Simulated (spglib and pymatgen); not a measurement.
Simulated powder pattern, Cu Kα, λ = 1.54184 Å (kinematic, ideal powder, no thermal factors, no anomalous dispersion; the 14 strongest lines at most, above 1 %, up to 2θ = 90°):

| 2θ (°) | I/Imax (%) |
|---|---|
| 25.08 | 21 |
| 29.38 | 21 |
| 30.37 | 58 |
| 35.92 | 38 |
| 38.01 | 29 |
| 39.23 | 59 |
| 40.04 | 46 |
| 40.10 | 29 |
| 40.12 | 24 |
| 40.33 | 100 |
| 41.32 | 58 |
| 42.84 | 34 |
| 49.37 | 19 |
| 67.54 | 21 |

Pick the candidate that matches the pattern.
A) Nb4VS8, P6₃/mmc (No. 194), a = b = 6.7072 Å, c = 12.2463 Å, α = β = 90.00°, γ = 120.00°
B) Nb5Si3B, P6₃/mcm (No. 193), a = b = 7.6533 Å, c = 5.2967 Å, α = β = 90.00°, γ = 120.00°
C) Nb4VSe8, P6₃/mmc (No. 194), a = b = 6.9952 Å, c = 12.8298 Å, α = β = 90.00°, γ = 120.00°
D) Nb4V2Si5, Ibam (No. 72), a = 7.8757 Å, b = 16.4228 Å, c = 5.0006 Å, α = β = γ = 90.00°

D, Nb4V2Si5, Ibam (No. 72), a = 7.8757 Å, b = 16.4228 Å, c = 5.0006 Å, α = β = γ = 90.00°

Other candidates: Nb4VSe8, DFT-relaxed, Materials Project mp-1209978; Nb5Si3B, DFT-relaxed, Materials Project mp-1106165; Nb4VS8, DFT-relaxed, Materials Project mp-1194374.

The structure is the DFT-relaxed one (GGA, GGA+U or r2SCAN) of Materials Project entry mp-1191280. By spglib and pymatgen, symprec 0.01 Å.
